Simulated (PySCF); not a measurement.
Gas-phase reaction: Br₂ + 2 HO₂ + 2 HBr ⇌ 4 HOBr

Computed with PySCF (xtb for GFN2) and rigid-rotor harmonic-oscillator thermochemistry at 1 bar. † marks an energy on the PBE0/def2-TZVP geometry and frequencies; other levels use their own. CCSD(T) freezes the core. Open shells (unrestricted): HO₂ (multiplicity 2); the rest are closed-shell singlets. GFN2 has no spin-polarisation term. Br: all electrons, no relativistic terms. CCSD(T) isn't extrapolated to the basis-set limit.

CCSD(T)/def2-TZVPP† gives ΔH°(298 K) = -218 kJ.

Problem. What do GFN2-xTB, PBE/def2-SVP, BLYP/def2-TZVP† give?

Solution. GFN2-xTB: -437 kJ; PBE/def2-SVP: -136 kJ; BLYP/def2-TZVP†: -186 kJ. For scale, ΔH°(298 K) is -218 kJ at this level, -202 kJ at ωB97M-V/def2-TZVP†, and runs from -437 to 10 kJ over the 20 levels computed.
